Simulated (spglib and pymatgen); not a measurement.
KNdTiO4 structure problem

KNdTiO4: orthorhombic, a = 13.4118 Å, b = 5.4800 Å, c = 5.4419 Å, α = 90.00°, β = 90.00°, γ = 90.00°.

Q: Give the spacings of the planes (132) and (-1 2 1) and the angle between them.

A: d(132) = 1.507 Å, d(-1 2 1) = 2.408 Å, angle between normals 18.2°; both lie in the zone [-1 -3 5].

Q: Compute d for (-1 2 -1) and (1 0 -1) and their interplanar angle.

A: d(-1 2 -1) = 2.408 Å, d(1 0 -1) = 5.043 Å, angle between normals 70.0°; both lie in the zone [-1 -1 -1].

Q: Compute d for (203) and (1 -1 3) and their interplanar angle.

A: d(203) = 1.751 Å, d(1 -1 3) = 1.708 Å, angle between normals 19.6°; both lie in the zone [3 -3 -2].

Structure: Materials Project mp-1211538, relaxed with DFT. (spglib and pymatgen; tolerance 0.01 Å.)
